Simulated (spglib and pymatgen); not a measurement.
Space group R-3m, hexagonal axes (No. 166); a = b = 4.721 Å, c = 24.847 Å, α = β = 90.00°, γ = 120.00°

| atom | site | symmetry | x | y | z |
|---|---|---|---|---|---|
| Eu | 3a | -3m | 0.0000 | 0.0000 | 0.0000 |
| Ag | 6c | 3m | 0.0000 | 0.0000 | 0.1442 |
| Ag | 6c | 3m | 0.0000 | 0.0000 | 0.4351 |
| Sb | 6c | 3m | 0.0000 | 0.0000 | 0.2581 |

All Ag atoms are moved by 0.15 Å along [001], the rest is kept.

Task: Give the symmetry of the changed crystal and its independent sites.

Result: Trigonal, point group 3m (order 6, from 12), Pearson symbol hR7. (No energy is implied.) Sites in one of the equivalent settings:

Space group R3m, hexagonal axes (No. 160); a = 4.721 Å, b = 4.721 Å, c = 24.847 Å, α = 90.00°, β = 90.00°, γ = 120.00°

```json
[
 {"atom": "Eu", "site": "3a", "symmetry": "3m", "x": "0.0000", "y": "0.0000", "z": "0.0000"},
 {"atom": "Ag", "site": "3a", "symmetry": "3m", "x": "0.0000", "y": "0.0000", "z": "0.8618"},
 {"atom": "Ag", "site": "3a", "symmetry": "3m", "x": "0.0000", "y": "0.0000", "z": "0.1503"},
 {"atom": "Ag", "site": "3a", "symmetry": "3m", "x": "0.0000", "y": "0.0000", "z": "0.5709"},
 {"atom": "Ag", "site": "3a", "symmetry": "3m", "x": "0.0000", "y": "0.0000", "z": "0.4411"},
 {"atom": "Sb", "site": "3a", "symmetry": "3m", "x": "0.0000", "y": "0.0000", "z": "0.7419"},
 {"atom": "Sb", "site": "3a", "symmetry": "3m", "x": "0.0000", "y": "0.0000", "z": "0.2581"}
]
```

The structure is the DFT-relaxed one (GGA, GGA+U or r2SCAN) of Materials Project entry mp-1078223. Worked out with spglib and pymatgen to 0.01 Å.
